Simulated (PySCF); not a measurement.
Gas-phase reaction: 2 MoO3 + 2 H2O2 = 2 MoO2(OH)2 + O2

Computed with PySCF (xtb for GFN2) and rigid-rotor harmonic-oscillator thermochemistry at 1 bar. S°(298 K) at PBE0/def2-TZVP differs from the NASA 1993 table for MoO3 (+7 J/mol/K), H2O2 (-8 J/mol/K); whether the harmonic model or the table's entry is off was not settled. † marks an energy on the PBE0/def2-TZVP geometry and frequencies; other levels use their own. CCSD(T) freezes the core. Open shells (unrestricted): O2 (multiplicity 3); the rest are closed-shell singlets. GFN2 has no spin-polarisation term. Mo: scalar-relativistic def2 core potential, no spin-orbit coupling. No R ln 2 is added for the mirror-image form of H2O2, MoO2(OH)2. CCSD(T) isn't extrapolated to the basis-set limit; its ΔH°(298 K) is -805.6 kJ in def2-SVP and -788.7 kJ in def2-TZVPP. The harmonic model lacks anharmonicity and excited electronic states, which grow with temperature; levels with a mode under 35 cm⁻¹ are left out. Strong static correlation: MoO3. Internal rotation in H2O2 is treated as a harmonic vibration of one conformer, which makes the entropy rough. Warning, large T1 diagnostic: MoO2(OH)2, MoO3 (CCSD(T)/def2-TZVPP†). Warning, point group unlike the PBE0 one: H2O2, MoO2(OH)2 (GFN2-xTB).

ΔH° and ΔS° at 298 K: CCSD(T)/def2-TZVPP† -789 kJ, -155 J/K; GFN2-xTB -622 kJ, -155 J/K; HF/def2-TZVP† -985 kJ, -155 J/K.

### Question
With the heat capacities included, give log10 K (1 bar) at 500, 600, 1600, 2000, 2500 K from CCSD(T)/def2-TZVPP†, GFN2-xTB, HF/def2-TZVP†.

### Answer
| T (K) | CCSD(T)/def2-TZVPP† | GFN2-xTB | HF/def2-TZVP† |
|---|---|---|---|
| 500 | 74.5 | 57.1 | 94.9 |
| 600 | 60.9 | 46.4 | 77.9 |
| 1600 | 19.0 | 13.7 | 25.4 |
| 2000 | 14.2 | 9.9 | 19.3 |
| 2500 | 10.3 | 6.9 | 14.4 |
